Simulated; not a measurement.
Input (B3LYP-D3(BJ)/def2-TZVP):

Input for the program:
```yaml
crystal:
  periodic: [false, false, false]
  atoms:
    - {symbol: F, position_ang: [0.03967058, -0.03365461, 0.69321519]}
    - {symbol: F, position_ang: [-0.00759319, 0.01008322, -0.73090057]}
basis:
  gaussian:
    orbitals: def2-TZVP
hamiltonian:
  xc: b3lyp
  dispersion: d3bj
relax: {f_tol: 0.002, max_steps: 150}
```

End of the output:

```
mean field -5431.38001865 eV, -199.5995341636 hartree, gradient 2.1e-5 eV, S^2 0.000000; 0 other end points of the search recorded, 0 dependent functions left out
the calculation of the forces begins
reference -5431.38010699 eV, -199.5995374103 hartree; 9, 9 occupied and 53, 53 virtual orbitals, 312 factors
relax step   5: F+E_penalty+E_count = -5431.38752558 eV  Δ(F+E_penalty+E_count) = -1.028e-5 eV  max|allowed force component| = 1.979e-5 eV/Å  Δτ_max = 0.0004 Å  (27 SCF iters, accepted)
integrals: 0.01 GiB planned
312 factors; their error is unknown
mean field: 0.10 GiB planned
mean field evaluation 64: about -5431.3800 eV, gradient 1.1e-3 eV
mean field -5431.38001865 eV, -199.5995341636 hartree, gradient 2.1e-5 eV, S^2 0.000000; 1 other end points of the search recorded, 0 dependent functions left out
the calculation of the forces begins
reference -5431.38010699 eV, -199.5995374103 hartree; 9, 9 occupied and 53, 53 virtual orbitals, 312 factors
Total energy: -5431.38761392 eV, -199.5998132849 hartree
Atom 0 at     0.039188    -0.033208     0.678688 Å, force    -0.000001     0.000001    -0.000020 eV/Å
Atom 1 at    -0.007111     0.009637    -0.716373 Å, force     0.000001    -0.000001     0.000020 eV/Å
Dipole moment:     0.000000     0.000000    -0.000000 e Å
```
